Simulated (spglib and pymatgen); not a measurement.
**Eu(CoAs)2: one structure**

Input:

```
Eu(CoAs)2
1.0
   -2.01194     2.01194     5.20845
    2.01194    -2.01194     5.20845
    2.01194     2.01194    -5.20845
Eu Co As
1 2 2
Direct
  0.00000   0.00000   0.00000
  0.75000   0.25000   0.50000
  0.25000   0.75000   0.50000
  0.36007   0.36007   0.00000
  0.63993   0.63993   0.00000
```

Question: Reduce this cell to its standard setting and name the space group.

Answer: Tetragonal, point group 4/mmm, Pearson symbol tI10; the primitive cell holds 5 atoms. Sites, in one of the equivalent choices of origin:

Space group I4/mmm (No. 139); a = 4.024 Å, b = 4.024 Å, c = 10.417 Å, α = 90.00°, β = 90.00°, γ = 90.00°

```json
[
 {"atom": "Eu", "site": "2a", "symmetry": "4/mmm", "x": "0.0000", "y": "0.0000", "z": "0.0000"},
 {"atom": "Co", "site": "4d", "symmetry": "-4m2", "x": "0.0000", "y": "0.5000", "z": "0.2500"},
 {"atom": "As", "site": "4e", "symmetry": "4mm", "x": "0.0000", "y": "0.0000", "z": "0.3601"}
]
```

Coordinates from mp-570456 of the Materials Project (computed, not measured). Worked out with spglib and pymatgen to 0.01 Å.
